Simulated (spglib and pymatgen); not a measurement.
This cell was written in a non-standard basis with a shifted origin.

```
CELL_PARAMETERS angstrom
      0.00000    11.11422    -5.36587
     11.11422   -11.11422     0.00000
    -16.67133     5.55711     2.68294
ATOMIC_POSITIONS crystal
  Al 0.22572 0.04622 0.84743
  Al 0.89858 0.47837 0.69315
  Al 0.89858 0.97837 0.69315
  Al 0.57144 0.41052 0.53887
  Al 0.89858 0.89194 0.19315
  Al 0.89858 0.56480 0.19315
  Zr 0.10069 0.55423 0.59737
  Zr 0.25741 0.72650 0.91081
  Zr 0.69647 0.90251 0.78893
  Zr 0.25741 0.52439 0.91081
  Zr 0.39858 0.97837 0.69315
  Zr 0.69647 0.54368 0.78893
  Zr 0.39858 0.47837 0.69315
  Zr 0.10069 0.91306 0.59737
  Zr 0.53975 0.93235 0.47549
  Zr 0.53975 0.73024 0.47549
```

**Question.** Find the space group, the conventional cell and the occupied Wyckoff positions.

**Answer.** Tetragonal, point group 4/mmm, Pearson symbol tI32; the primitive cell holds 16 atoms. Sites, in one of the equivalent choices of origin:

Space group I4/mcm (No. 140); a = b = 11.1142 Å, c = 5.3659 Å, α = β = γ = 90.00°

| atom | site | symmetry | x | y | z |
|---|---|---|---|---|---|
| Zr | 4b | -42m | 0.0000 | 0.5000 | 0.2500 |
| Zr | 16k | m.. | 0.2195 | 0.0784 | 0.0000 |
| Al | 4a | 422 | 0.0000 | 0.0000 | 0.2500 |
| Al | 8h | m.2m | 0.1636 | 0.3364 | 0.0000 |

Coordinates from mp-16724 of the Materials Project (computed, not measured). Analysis: spglib and pymatgen, 0.01 Å.
